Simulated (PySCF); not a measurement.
Gas-phase reaction: 6 GaH(CH₃)₂ → 3 Ga₂H₆ + 3 C₃H₇ (n-propyl) + C₃H₃ (propargyl)

Method: PySCF energies plus ideal-gas RRHO corrections (1 bar). † marks an energy on the PBE0/def2-TZVP geometry and frequencies. MP2 and CCSD(T) freeze the core. Open shells (unrestricted): C₃H₇ (n-propyl) (multiplicity 2), C₃H₃ (propargyl) (multiplicity 2); the rest are closed-shell singlets. Ga: all electrons, no relativistic terms. GaH(CH₃)₂, Ga₂H₆: computed as isolated molecules; such fragments, hydroxides, amides, oligomers or adducts are transient or little studied in the gas. MP2 isn't extrapolated to the basis-set limit. CCSD(T) isn't extrapolated to the basis-set limit. Warning, large T1 diagnostic: C₃H₃ (propargyl) (CCSD(T)/def2-SVP†). Warning, spin contamination: C₃H₃ (propargyl) (CCSD(T)/def2-SVP†, MP2/def2-SVP†).

MP2/def2-SVP† gives ΔH°(298 K) = 979 kJ.

Question: What do LDA/def2-TZVP†, CCSD(T)/def2-SVP†, ωB97X-V/def2-TZVP† give?

Answer: LDA/def2-TZVP†: 945 kJ; CCSD(T)/def2-SVP†: 858 kJ; ωB97X-V/def2-TZVP†: 952 kJ. For scale, ΔH°(298 K) is 979 kJ at this level, 960 kJ at ωB97M-V/def2-TZVP†, and runs from 695 to 1069 kJ over the 18 levels computed.
